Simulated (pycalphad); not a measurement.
CALPHAD calculation (pycalphad, COST 507 light-alloy database (1999)), 1 atm. These are 1990s assessments: newer ones move some temperatures and phases.

# Al-0.5Zn-1.24Sn (at.%): equilibrium cooling sequence

| T (K) | phases above | phases below |
|---|---|---|
| 923.9 | liquid | fcc + liquid |
| 498.9 | fcc + liquid | bct (Sn) + fcc + liquid |
| 498.8 | bct (Sn) + fcc + liquid | bct (Sn) + fcc |

Changes were sought between steps of 20 K, so a narrower field can be missed.
